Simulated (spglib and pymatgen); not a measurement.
```cif
data_Gd8Rh16
_chemical_formula_sum 'Gd8 Rh16'
_space_group_name_H-M_alt 'Fd-3m :1'
_space_group_IT_number 227
_space_group_name_Hall 'F 4d 2 3 -1d'
_cell_length_a 7.53134
_cell_length_b 7.53134
_cell_length_c 7.53134
_cell_angle_alpha 90.000
_cell_angle_beta 90.000
_cell_angle_gamma 90.000
loop_
_atom_site_label
_atom_site_type_symbol
_atom_site_symmetry_multiplicity
_atom_site_Wyckoff_symbol
_atom_site_fract_x
_atom_site_fract_y
_atom_site_fract_z
_atom_site_occupancy
Gd1 Gd 8 b 0.50000 0.50000 0.50000 1
Rh1 Rh 16 c 0.12500 0.12500 0.12500 1
```

Question: What layers does a cut along (110) meet, and what is the surface unit cell?

Answer: Surface mesh 5.325 Å × 7.531 Å, angle 90.0°, area 40.11 Å². The stacking repeats (up to a lateral shift) every 2.663 Å. Layers (atoms within 0.1 Å grouped), per mesh:

| layer | height (Å) | atoms | gap to next (Å) |
|---|---|---|---|
| 1 | 0.00 | Rh2 Gd2 | 1.33 |
| 2 | 1.33 | Rh2 | 1.33 |

Coordinates from mp-20084 of the Materials Project (computed, not measured). (spglib and pymatgen; tolerance 0.01 Å.)
